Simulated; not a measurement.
Si(Cl)2(Br)(Me) (CH3BrCl2Si), SMILES Cl[Si](Br)(C)Cl.

Coordinates come from a TPSSh-D3(BJ)/def2-SVP optimisation.

Two levels are set side by side: PBE/def2-SVPD and PBE0/def2-SVPD. Energy differences of separate SCF runs at the same geometry; the states with an electron removed or added have multiplicity 2 and 2. Differences are taken from unrounded values.

| quantity | PBE |
|---|---|
| vertical ionisation energy (eV) | 10.34 |
| vertical singlet–triplet gap (eV) | 5.95 |

**Question.** These are the PBE values. What does PBE0 give? (The exact figures need the calculation; the answer reports its results.)

**Answer.** 
| quantity | PBE0 | PBE minus PBE0 |
|---|---|---|
| vertical ionisation energy (eV) | 10.84 | -0.50 |
| vertical singlet–triplet gap (eV) | 6.44 | -0.49 |
